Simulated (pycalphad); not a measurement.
Computed with pycalphad from the COST 507 light-alloy database (1999), at 1 atm. No gas phase is included, though pure Mg would boil below 1327 °C. The data set is of 1999 and partly superseded. Diffusion is slow at the low end, where real alloys seldom reach equilibrium.

# Cu-36.38Mg (at.%): equilibrium cooling sequence

```tsv
T (°C)	phases above	phases below
795.6	liquid	LAVES_C15 + liquid
552.3	LAVES_C15 + liquid	CUMG2 + LAVES_C15
```

Changes were sought between steps of 25 K, so a narrower field can be missed.

Database names, with the compositions (at.%) that they take in these runs: LAVES_C15: Cu 64-67 Mg 33-36; CUMG2: Mg 67 Cu 33.
